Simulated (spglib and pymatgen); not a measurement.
```cif
data_Br3I3N6Sr12
_chemical_formula_sum 'Sr12 I3 Br3 N6'
_space_group_name_H-M_alt 'R-3m :H'
_space_group_IT_number 166
_space_group_name_Hall '-R 3 2"'
_cell_length_a 3.99626
_cell_length_b 3.99626
_cell_length_c 45.64360
_cell_angle_alpha 90.000
_cell_angle_beta 90.000
_cell_angle_gamma 120.000
loop_
_atom_site_label
_atom_site_type_symbol
_atom_site_symmetry_multiplicity
_atom_site_Wyckoff_symbol
_atom_site_fract_x
_atom_site_fract_y
_atom_site_fract_z
_atom_site_occupancy
Sr1 Sr 6 c 0.00000 0.00000 0.38461 1
Sr2 Sr 6 c 0.00000 0.00000 0.10968 1
I1 I 3 b 0.00000 0.00000 0.50000 1
Br1 Br 3 a 0.00000 0.00000 0.00000 1
N1 N 6 c 0.00000 0.00000 0.25294 1
```

Q: Describe the stacking of atomic layers parallel to (110) and the surface mesh of an ideal cut.

A: Surface mesh 6.922 Å × 15.388 Å, angle 98.6°, area 105.31 Å². The stacking repeats (up to a lateral shift) every 1.998 Å. Layers (atoms within 0.1 Å grouped), per mesh:

| layer | height (Å) | atoms | gap to next (Å) |
|---|---|---|---|
| 1 | 0.00 | I N2 Sr4 Br | 2.00 |

Coordinates from mp-1218563 of the Materials Project (computed, not measured). Worked out with spglib and pymatgen to 0.01 Å.
